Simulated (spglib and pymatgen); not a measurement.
Consider the following.

```
CELL_PARAMETERS angstrom
      5.21220     0.00000     0.00000
      0.00000     8.69062     0.00000
     -4.08666     0.00000     7.53600
ATOMIC_POSITIONS crystal
  Mg 0.00000 0.00000 0.00000
  Mg 0.00000 0.50000 0.50000
  H  0.55822 0.98682 0.34739
  H  0.44178 0.01318 0.65261
  H  0.44178 0.48682 0.15261
  H  0.55822 0.51318 0.84739
  Se 0.33561 0.81824 0.78497
  Se 0.66439 0.18176 0.21503
  Se 0.66439 0.31824 0.71503
  Se 0.33561 0.68176 0.28497
  O  0.68707 0.08140 0.39809
  O  0.31293 0.91860 0.60191
  O  0.31293 0.58140 0.10191
  O  0.68707 0.41860 0.89809
  O  0.34192 0.35111 0.54185
  O  0.65808 0.64889 0.45815
  O  0.65808 0.85111 0.95815
  O  0.34192 0.14889 0.04185
  O  0.94173 0.36824 0.68490
  O  0.05827 0.63176 0.31510
  O  0.05827 0.86824 0.81510
  O  0.94173 0.13176 0.18490
  O  0.69478 0.13520 0.77971
  O  0.30522 0.86480 0.22029
  O  0.30522 0.63520 0.72029
  O  0.69478 0.36480 0.27971
```

Task: Find the space group, the conventional cell and the occupied Wyckoff positions.

Result: Monoclinic, point group 2/m, Pearson symbol mP26; the primitive cell holds 26 atoms. Sites, in one of the equivalent choices of origin:

Space group P2₁/c (No. 14); a = 5.2122 Å, b = 8.6906 Å, c = 8.5728 Å, α = γ = 90.00°, β = 118.47°

```csv
atom,site,symmetry,x,y,z
Mg,2a,-1,0.0000,0.0000,0.0000
H,4e,1,0.4418,0.4868,0.1526
Se,4e,1,0.6644,0.1818,0.2150
O,4e,1,0.3129,0.5814,0.1019
O,4e,1,0.3419,0.1489,0.0419
O,4e,1,0.0583,0.6318,0.3151
O,4e,1,0.6948,0.3648,0.2797
```

Coordinates from mp-24546 of the Materials Project (computed, not measured). By spglib and pymatgen, symprec 0.01 Å.
